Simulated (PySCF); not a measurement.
Gas-phase reaction: SiH3 + CH3 → H2CSiH2 + H2

Method: PySCF energies plus ideal-gas RRHO corrections (1 bar). † marks an energy on the PBE0/def2-TZVP geometry and frequencies; other levels use their own. CCSD(T) freezes the core. 6-31G* has spherical d functions here. Open shells (unrestricted): SiH3 (multiplicity 2), CH3 (multiplicity 2); the rest are closed-shell singlets. B3LYP is the form with VWN-RPA correlation. H2CSiH2: computed as isolated molecules; such fragments, hydroxides, amides, oligomers or adducts are transient or little studied in the gas. CCSD(T) isn't extrapolated to the basis-set limit; its ΔH°(298 K) is -123.5 kJ in def2-SVP and -140.9 kJ in def2-TZVPP. The harmonic model lacks anharmonicity and excited electronic states, which grow with temperature; levels with a mode under 35 cm⁻¹ are left out.

```json
[
 {"level": "B3LYP/def2-TZVP†", "ΔE electronic, kJ": "-128", "ΔH°(298 K), kJ": "-131", "ΔS°(298 K), J/K": "-36", "ΔG°(800 K), kJ": "-104"},
 {"level": "CCSD(T)/def2-SVP†", "ΔE electronic, kJ": "-121", "ΔH°(298 K), kJ": "-123", "ΔS°(298 K), J/K": "-36", "ΔG°(800 K), kJ": "-97"},
 {"level": "CCSD(T)/def2-TZVPP†", "ΔE electronic, kJ": "-139", "ΔH°(298 K), kJ": "-141", "ΔS°(298 K), J/K": "-36", "ΔG°(800 K), kJ": "-115"},
 {"level": "HF/6-31G*", "ΔE electronic, kJ": "3", "ΔH°(298 K), kJ": "1", "ΔS°(298 K), J/K": "-41", "ΔG°(800 K), kJ": "32"},
 {"level": "PBE0/def2-TZVP", "ΔE electronic, kJ": "-119", "ΔH°(298 K), kJ": "-121", "ΔS°(298 K), J/K": "-36", "ΔG°(800 K), kJ": "-95"},
 {"level": "r2SCAN/def2-TZVP†", "ΔE electronic, kJ": "-114", "ΔH°(298 K), kJ": "-116", "ΔS°(298 K), J/K": "-36", "ΔG°(800 K), kJ": "-90"},
 {"level": "ωB97M-V/def2-TZVP†", "ΔE electronic, kJ": "-146", "ΔH°(298 K), kJ": "-149", "ΔS°(298 K), J/K": "-36", "ΔG°(800 K), kJ": "-122"}
]
```
ΔH° is lowest at ωB97M-V/def2-TZVP† and highest at HF/6-31G*. No reference value is set beside these.
